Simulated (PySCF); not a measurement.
Gas-phase reaction: 2 InH3 + 3 C4H10 (n-butane) = 2 In(CH3)3 + 6 CH3

Method: PySCF energies plus ideal-gas RRHO corrections (1 bar). S°(298 K) at PBE0/def2-TZVP differs from the NASA 1993 table for C4H10 (n-butane) (-9 J/mol/K); whether the harmonic model or the table's entry is off was not settled. † marks an energy on the PBE0/def2-TZVP geometry and frequencies; other levels use their own. MP2 freezes the core. Open shells (unrestricted): CH3 (multiplicity 2); the rest are closed-shell singlets. In: scalar-relativistic def2 core potential, no spin-orbit coupling. Methyl groups turn as free rotors in In(CH3)3. InH3: computed as isolated molecules; such fragments, hydroxides, amides, oligomers or adducts are transient or little studied in the gas. MP2 isn't extrapolated to the basis-set limit; its ΔH°(298 K) is 1096.6 kJ in def2-SVP and 996.0 kJ in def2-TZVPP. The harmonic model lacks anharmonicity and excited electronic states, which grow with temperature; levels with a mode under 35 cm⁻¹ are left out. Internal rotation in C4H10 (n-butane) is treated as a harmonic vibration of one conformer, which makes the entropy rough. Soft modes under 120 cm⁻¹ make the harmonic entropy rough for In(CH3)3.

| level | ΔE electronic, kJ | ΔH°(298 K), kJ | ΔS°(298 K), J/K | ΔG°(1800 K), kJ |
|---|---|---|---|---|
| MP2/def2-TZVPP† | 1068 | 996 | 550 | -23 |
| PBE/def2-SVP | 1186 | 1118 | 560 | 84 |
| PBE0/def2-SVP† | 1171 | 1100 | 550 | 80 |
| PBE0/def2-TZVP | 1075 | 1004 | 550 | -16 |
| r2SCAN/def2-TZVP† | 985 | 914 | 550 | -105 |
| ωB97M-V/def2-TZVP† | 1114 | 1043 | 550 | 24 |
ΔH° is lowest at r2SCAN/def2-TZVP† and highest at PBE/def2-SVP. No reference value is set beside these.
